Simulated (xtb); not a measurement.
Ge2H5, SMILES [GeH3][GeH2] (connectivity only; charge and spin as stated), charge +1, multiplicity 1. All values are semi-empirical tight-binding results from xtb (GFN2-xTB unless named), good for trends rather than for accurate numbers. Coordinates come from a GFN2-xTB optimisation. The spin state was assumed, not searched. The isomer is the one that the SMILES or the coordinates give; other isomers of the formula were not compared.

Optimised geometry:

```xyz
7

Ge     1.2441    -0.1322     0.0172
Ge    -1.2339     0.1316    -0.0175
H      2.3407     0.9621    -0.0138
H      2.0837    -1.4331     0.0818
H     -1.6538    -0.3392     1.3464
H     -1.4307     1.6011    -0.2683
H     -1.6678    -0.7724    -1.1370
```
Charge +1, spin multiplicity 1.

For metal compounds this method's bond lengths and energies can be far off.

```json
{
 "orbital_gap": "3.10 eV",
 "zero_point_energy": "20.2 kcal/mol",
 "G − E(el) at 298.15 K (modified RRHO)": "1.4 kcal/mol"
}
```

Computed atomic charges and the Wiberg bond orders between heavy atoms:
charges (e) Ge1 0.31, Ge2 0.12, H3 0.09, H4 0.09, H5 0.13, H6 0.13, H7 0.13. Bond orders Ge1–Ge2 0.67.
